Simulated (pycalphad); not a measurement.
Effect of Mg content in Zn-Mg

CALPHAD calculation (pycalphad, COST 507 light-alloy database (1999)), 1 atm. These are 1990s assessments: newer ones move some temperatures and phases. Amounts are mole fractions of atoms. Diffusion is slow at the low end, where real alloys seldom reach equilibrium.

```csv
alloy,liquidus (K),first solid,solidus (K),phases at 300 K
Zn-1.68Mg (at.%),683,hcp (Zn),640,"hcp (Zn) 0.89, MG2ZN11 0.11"
Zn-2.52Mg (at.%),677,hcp (Zn),640,"hcp (Zn) 0.84, MG2ZN11 0.16"
Zn-3.36Mg (at.%),671,hcp (Zn),640,"hcp (Zn) 0.78, MG2ZN11 0.22"
Zn-6.72Mg (at.%),643,hcp (Zn),640,"hcp (Zn) 0.56, MG2ZN11 0.44"
```

Database names, with the compositions (at.%) that they take in these runs: MG2ZN11: Zn 85 Mg 15.
